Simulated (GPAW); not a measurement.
```
CELL_PARAMETERS angstrom
      0.00000     6.05010     6.05010
      6.05010     0.00000     6.05010
      6.05010     6.05010     0.00000
ATOMIC_POSITIONS crystal
  Li 0.00165 0.00165 0.99835
  Li 0.00000 0.00000 0.50000
  Li 0.00000 0.50000 0.00000
  Li 0.00000 0.50000 0.50000
  Li 0.50000 0.00000 0.00000
  Li 0.50000 0.00000 0.50000
  Li 0.50000 0.50000 0.00000
  Li 0.50000 0.50000 0.50000
  I  0.25000 0.25000 0.25000
  I  0.25000 0.25000 0.75000
  I  0.25000 0.75000 0.25000
  I  0.25000 0.75000 0.75000
  I  0.75000 0.25000 0.25000
  I  0.75000 0.25000 0.75000
  I  0.75000 0.75000 0.25000
  I  0.75000 0.75000 0.75000
```

Method of the run: PBE, GPAW PAW datasets PBE (gpaw-data 1.0.1) (plane waves; GPAW 25.7.0).

The set-up and first iterations of a GPAW log for LiI (I4mm, 16 atoms in the cell):

```
Input parameters:
  convergence: {bands: -2}
  kpts: {gamma: True,
         size: (4, 4, 4)}
  maxiter: 100
  mode: {ecut: 550.0,
         name: pw}
  nbands: -4
  occupations: {fixmagmom: False,
                name: fermi-dirac,
                width: 0.05}
  symmetry: {symmorphic: False,
             tolerance: 0.0005}
  xc: PBE

species:
  Li:
    name: Lithium
    Z: 3.0
    valence: 1
    core: 2
    charge: 0.0
    file: Li.PBE.gz

    # Using partial waves for Li as LCAO basis

  I:
    name: Iodine
    Z: 53.0
    valence: 7
    core: 46
    charge: 0.0
    file: I.PBE.gz

    # Using partial waves for I as LCAO basis

Reference energy: -1549948.667892  # eV

Spin-paired calculation

Convergence criteria:
 Maximum [total energy] change in last 3 cyles: 0.0005 eV / valence electron
 Maximum integral of absolute [dens]ity change: 0.0001 electrons / valence electron
   [... lines left out ...]
   3 Li     6.050100    3.025050    3.025050    ( 0.0000,  0.0000,  0.0000)
   4 Li     0.000000    3.025050    3.025050    ( 0.0000,  0.0000,  0.0000)
   5 Li     3.025050    6.050100    3.025050    ( 0.0000,  0.0000,  0.0000)
   6 Li     3.025050    3.025050    6.050100    ( 0.0000,  0.0000,  0.0000)
   7 Li     6.050100    6.050100    6.050100    ( 0.0000,  0.0000,  0.0000)
   8 I      3.025050    3.025050    3.025050    ( 0.0000,  0.0000,  0.0000)
   9 I      6.050100    6.050100    3.025050    ( 0.0000,  0.0000,  0.0000)
  10 I      6.050100    3.025050    6.050100    ( 0.0000,  0.0000,  0.0000)
  11 I      9.075150    6.050100    6.050100    ( 0.0000,  0.0000,  0.0000)
  12 I      3.025050    6.050100    6.050100    ( 0.0000,  0.0000,  0.0000)
  13 I      6.050100    9.075150    6.050100    ( 0.0000,  0.0000,  0.0000)
  14 I      6.050100    6.050100    9.075150    ( 0.0000,  0.0000,  0.0000)
  15 I      9.075150    9.075150    9.075150    ( 0.0000,  0.0000,  0.0000)

Unit cell:
           periodic     x           y           z      points  spacing
  1. axis:    yes    0.000000    6.050100    6.050100    48     0.1455
  2. axis:    yes    6.050100    0.000000    6.050100    48     0.1455
  3. axis:    yes    6.050100    6.050100    0.000000    48     0.1455

  Lengths:   8.556133   8.556133   8.556133
  Angles:   60.000000  60.000000  60.000000

Effective grid spacing dv^(1/3) = 0.1588
     iter     time        total  log10-change:
                         energy   eigst   dens
iter:   1 --:--:--   -46.290960   -0.89
iter:   2 --:--:--   -46.311131   -2.05  -1.36
iter:   3 --:--:--   -46.378374   -2.56  -1.38
iter:   4 --:--:--   -46.430321   -2.75  -1.60
iter:   5 --:--:--   -46.430124   -3.06  -2.54
iter:   6 --:--:--   -46.429390c  -3.13  -2.62
iter:   7 --:--:--   -46.429238c  -3.32  -3.14
iter:   8 --:--:--   -46.429264c  -3.32  -3.19
iter:   9 --:--:--   -46.429248c  -3.36  -3.27
iter:  10 --:--:--   -46.429249c  -3.42  -3.73
iter:  11 --:--:--   -46.429249c  -3.74  -3.93
iter:  12 --:--:--   -46.429249c  -3.70  -4.45c
iter:  13 --:--:--   -46.429249c  -3.74  -4.46c
iter:  14 --:--:--   -46.429249c  -3.89  -4.56c
iter:  15 --:--:--   -46.429249c  -3.58  -4.46c
iter:  16 --:--:--   -46.429249c  -3.93  -5.15c
```

Task: How does the run end?

Result: The run ended unconverged after 100 iterations. It gives no final result for the task that was set. The log goes on:

```
   [... 80 lines left out ...]
iter:  97 --:--:--   -46.429249c  -5.19  -13.91c
iter:  98 --:--:--   -46.429249c  -5.23  -13.95c
iter:  99 --:--:--   -46.429249c  -5.25  -13.92c
iter: 100 --:--:--   -46.429249c  -5.25  -13.92c

Did not converge!

Here are some tips:

1) Make sure the geometry and spin-state is physically sound.
2) Use less aggressive density mixing.
3) Solve the eigenvalue problem more accurately at each scf-step.
4) Use a smoother distribution function for the occupation numbers.
5) Try adding more empty states.
6) Use enough k-points.
7) Don't let your structure optimization algorithm take too large steps.
8) Solve the Poisson equation more accurately.
9) Better initial guess for the wave functions.

See details here:

    https://gpaw.readthedocs.io/documentation/convergence.html
Traceback (most recent call last):
   [... frames left out ...]
gpaw.KohnShamConvergenceError: Did not converge!  See text output for help.
```

The starting cell has typed, rounded lattice constants, without a prior relaxation at this level. Its lattice was rescaled by up to half a per cent. For this run, on top of that: 2 x 2 x 2 supercell, one Li atom moved by 0.02 angstrom along z. Spin-orbit coupling is off.

The run was DFT PBE, plane waves, GPAW PAW datasets PBE (gpaw-data 1.0.1). Main settings of its input:

```
setting                    value
-------------------  -----------
mode                          pw
ecut                      550 eV
xc                           PBE
kpts                       4 4 4
mesh shift (steps)         0 0 0
occupations.name     fermi-dirac
occupations.width        0.05 eV
nbands                        -4
convergence.bands             -2
symmetry.symmorphic        false
symmetry.tolerance        0.0005
maxiter                      100
```
